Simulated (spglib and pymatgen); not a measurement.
# NaMnF4: one structure

```cif
data_F8Mn2Na2
_chemical_formula_sum 'Na2 Mn2 F8'
_space_group_name_H-M_alt 'P21/c'
_space_group_IT_number 14
_space_group_name_Hall '-P 2ybc'
_cell_length_a 5.68936
_cell_length_b 4.89017
_cell_length_c 5.76673
_cell_angle_alpha 90.000
_cell_angle_beta 108.823
_cell_angle_gamma 90.000
loop_
_space_group_symop_operation_xyz
  'x, y, z'
  '-x, -y, -z'
  '-x, y+1/2, -z+1/2'
  'x, -y+1/2, z+1/2'
loop_
_atom_site_label
_atom_site_type_symbol
_atom_site_symmetry_multiplicity
_atom_site_Wyckoff_symbol
_atom_site_fract_x
_atom_site_fract_y
_atom_site_fract_z
_atom_site_occupancy
Na1 Na 2 d 0.50000 0.00000 0.50000 1
Mn1 Mn 2 a 0.00000 0.00000 0.00000 1
F1 F 4 e 0.30969 0.15370 0.11349 1
F2 F 4 e 0.12174 0.76872 0.33438 1
```

### Question
Compute the powder pattern for Cu Kα radiation (λ = 1.54184 Å).

### Answer
Simulated powder pattern, Cu Kα, λ = 1.54184 Å (kinematic, ideal powder, no thermal factors, no anomalous dispersion; the 30 strongest lines at most, above 1 %, up to 2θ = 90°):

```json
[
 {"2θ (°)": "16.46", "d (Å)": "5.385", "I/Imax (%)": "44", "hkl": "(100)"},
 {"2θ (°)": "24.44", "d (Å)": "3.642", "I/Imax (%)": "34", "hkl": "(011)"},
 {"2θ (°)": "26.43", "d (Å)": "3.373", "I/Imax (%)": "100", "hkl": "(-1 1 1)"},
 {"2θ (°)": "31.61", "d (Å)": "2.830", "I/Imax (%)": "3.0", "hkl": "(-1 0 2)"},
 {"2θ (°)": "32.51", "d (Å)": "2.754", "I/Imax (%)": "22", "hkl": "(111)"},
 {"2θ (°)": "32.82", "d (Å)": "2.729", "I/Imax (%)": "16", "hkl": "(002)"},
 {"2θ (°)": "33.28", "d (Å)": "2.693", "I/Imax (%)": "9.4", "hkl": "(200)"},
 {"2θ (°)": "37.75", "d (Å)": "2.383", "I/Imax (%)": "20", "hkl": "(012)"},
 {"2θ (°)": "38.16", "d (Å)": "2.359", "I/Imax (%)": "17", "hkl": "(210)"},
 {"2θ (°)": "41.72", "d (Å)": "2.165", "I/Imax (%)": "6.3", "hkl": "(-1 2 1)"},
 {"2θ (°)": "43.02", "d (Å)": "2.103", "I/Imax (%)": "4.3", "hkl": "(-2 1 2)"},
 {"2θ (°)": "49.25", "d (Å)": "1.850", "I/Imax (%)": "6.2", "hkl": "(-1 2 2)"},
 {"2θ (°)": "50.09", "d (Å)": "1.821", "I/Imax (%)": "18", "hkl": "(022)"},
 {"2θ (°)": "50.41", "d (Å)": "1.810", "I/Imax (%)": "15", "hkl": "(220)"},
 {"2θ (°)": "51.06", "d (Å)": "1.789", "I/Imax (%)": "20", "hkl": "(-1 1 3)"},
 {"2θ (°)": "51.70", "d (Å)": "1.768", "I/Imax (%)": "15", "hkl": "(-3 1 1)"},
 {"2θ (°)": "54.41", "d (Å)": "1.686", "I/Imax (%)": "22", "hkl": "(-2 2 2)"},
 {"2θ (°)": "55.10", "d (Å)": "1.667", "I/Imax (%)": "12", "hkl": "(202)"},
 {"2θ (°)": "60.14", "d (Å)": "1.539", "I/Imax (%)": "4.7", "hkl": "(-1 3 1)"},
 {"2θ (°)": "61.84", "d (Å)": "1.500", "I/Imax (%)": "5.0", "hkl": "(113)"},
 {"2θ (°)": "62.40", "d (Å)": "1.488", "I/Imax (%)": "9.0", "hkl": "(311)"},
 {"2θ (°)": "62.79", "d (Å)": "1.480", "I/Imax (%)": "3.4", "hkl": "(-3 1 3)"},
 {"2θ (°)": "63.53", "d (Å)": "1.464", "I/Imax (%)": "13", "hkl": "(131)"},
 {"2θ (°)": "66.02", "d (Å)": "1.415", "I/Imax (%)": "6.1", "hkl": "(-2 0 4)"},
 {"2θ (°)": "66.84", "d (Å)": "1.400", "I/Imax (%)": "6.1", "hkl": "(-4 0 2)"},
 {"2θ (°)": "80.63", "d (Å)": "1.192", "I/Imax (%)": "4.7", "hkl": "(024)"},
 {"2θ (°)": "81.64", "d (Å)": "1.179", "I/Imax (%)": "4.8", "hkl": "(420)"},
 {"2θ (°)": "85.74", "d (Å)": "1.133", "I/Imax (%)": "2.8", "hkl": "(133)"},
 {"2θ (°)": "86.59", "d (Å)": "1.124", "I/Imax (%)": "4.3", "hkl": "(-3 3 3)"},
 {"2θ (°)": "87.66", "d (Å)": "1.113", "I/Imax (%)": "3.1", "hkl": "(240)"}
]
```

The structure is the DFT-relaxed one (GGA, GGA+U or r2SCAN) of Materials Project entry mp-554517. Analysis: spglib and pymatgen, 0.01 Å.
